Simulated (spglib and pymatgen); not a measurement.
## Mn3Fe in Pmmm

Space group Pmmm (No. 47); a = 2.693 Å, b = 3.765 Å, c = 5.277 Å, α = β = γ = 90.00°

```
atom  site  symmetry       x       y       z
----  ----  --------  ------  ------  ------
Mn      1c       mmm  0.0000  0.0000  0.5000
Mn      2t       mm2  0.5000  0.5000  0.2461
Fe      1a       mmm  0.0000  0.0000  0.0000
```

Q: Decompose the zone-centre vibrations into irreducible representations and say which are IR or Raman active.

A: Point group mmm, 4 atoms in the primitive cell, 12 modes. Γ = Ag + B2g + B3g + 3B1u + 3B2u + 3B3u. Acoustic: B1u + B2u + B3u. IR active: 2B1u + 2B2u + 2B3u. Raman active: Ag + B2g + B3g. Silent: none. (Labels as in phonopy's character tables, standard setting.)

Structure: Materials Project mp-999545, relaxed with DFT. By spglib and pymatgen, symprec 0.01 Å.
